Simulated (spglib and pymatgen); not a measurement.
# YMnNi4 in F-43m

Space group F-43m (No. 216); a = 6.945 Å, b = 6.945 Å, c = 6.945 Å, α = 90.00°, β = 90.00°, γ = 90.00°

| atom | site | symmetry | x | y | z |
|---|---|---|---|---|---|
| Y | 4a | -43m | 0.0000 | 0.0000 | 0.0000 |
| Mn | 4c | -43m | 0.2500 | 0.2500 | 0.2500 |
| Ni | 16e | .3m | 0.6242 | 0.6242 | 0.6242 |

Problem. Expand the sites to the full conventional cell.

Solution. 24 atoms, in fractional coordinates:

| atom | x | y | z |
|---|---|---|---|
| Y | 0.0000 | 0.0000 | 0.0000 |
| Y | 0.0000 | 0.5000 | 0.5000 |
| Y | 0.5000 | 0.0000 | 0.5000 |
| Y | 0.5000 | 0.5000 | 0.0000 |
| Mn | 0.2500 | 0.2500 | 0.2500 |
| Mn | 0.2500 | 0.7500 | 0.7500 |
| Mn | 0.7500 | 0.2500 | 0.7500 |
| Mn | 0.7500 | 0.7500 | 0.2500 |
| Ni | 0.1242 | 0.1242 | 0.6242 |
| Ni | 0.1242 | 0.3758 | 0.8758 |
| Ni | 0.1242 | 0.6242 | 0.1242 |
| Ni | 0.1242 | 0.8758 | 0.3758 |
| Ni | 0.3758 | 0.1242 | 0.8758 |
| Ni | 0.3758 | 0.3758 | 0.6242 |
| Ni | 0.3758 | 0.6242 | 0.3758 |
| Ni | 0.3758 | 0.8758 | 0.1242 |
| Ni | 0.6242 | 0.1242 | 0.1242 |
| Ni | 0.6242 | 0.3758 | 0.3758 |
| Ni | 0.6242 | 0.6242 | 0.6242 |
| Ni | 0.6242 | 0.8758 | 0.8758 |
| Ni | 0.8758 | 0.1242 | 0.3758 |
| Ni | 0.8758 | 0.3758 | 0.1242 |
| Ni | 0.8758 | 0.6242 | 0.8758 |
| Ni | 0.8758 | 0.8758 | 0.6242 |

Coordinates from mp-1077362 of the Materials Project (computed, not measured). Analysis: spglib and pymatgen, 0.01 Å.
